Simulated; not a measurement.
Breaking a bond: CB (cation, charge +1), lowest triplet found (which spin is the ground state isn't settled by this scan).

Methods: ROHF/aug-cc-pVDZ; ROMP2 = MP2 on ROHF/aug-cc-pVDZ, frozen core run with an electronic-structure code; CASSCF(6,8)/aug-cc-pVDZ; MRCISD+Q = FIC MRCISD+Q on CASSCF(6,8)/aug-cc-pVDZ, frozen core; NEVPT2 = SC NEVPT2 on CASSCF(6,8)/aug-cc-pVDZ, frozen core; NEVPT4(SD) = unnamed code with FIC NEVPT4(SD) on CASSCF(6,8)/aug-cc-pVDZ, frozen core; UKS-PBE = unrestricted PBE/aug-cc-pVDZ; FCI = full CI/aug-cc-pVDZ, frozen core.

All curves are set to zero at 1.53 Å and compared with full CI in the same basis at 1.53, 1.58, 1.62, 1.67, 1.71 Å.

Which method stays most parallel to full CI over these points, and which least?

NEVPT2 has the smallest spread and ROMP2 the largest. In order (kJ/mol): NEVPT2 0.09, NEVPT4(SD) 0.30, MRCISD+Q 0.31, CASSCF(6,8) 4.47, UKS-PBE 9.49, ROHF 24.01, ROMP2 44.58.

Errors against full CI at some of the points (kJ/mol):

| method | 1.71 Å |
|---|---|
| NEVPT2 | 0.1 |
| NEVPT4(SD) | -0.3 |
| MRCISD+Q | -0.3 |
| CASSCF(6,8) | 4.5 |
| UKS-PBE | 9.5 |
| ROHF | -24.0 |
| ROMP2 | -44.6 |

The scan ran from 1.16 to 5.49 Å; beyond the distances shown full CI changes its symmetry label. The T1 diagnostic of CCSD on the restricted reference of ROMP2 exceeds 0.045 at 1.25, 1.47 to 1.71 Å. The unrestricted determinant behind UKS-PBE is spin-contaminated at 1.16 to 1.71 Å (<S²> up to 2.8, against 2.00 for a pure triplet). Also computed but left out beside FCI, since their determinant holds another spin at the minimum (<S²> over 0.7 above the pure value): UHF, UMP2, UCCSD, UCCSD(T), UKS-PBE0, UMP2/6-31G*.
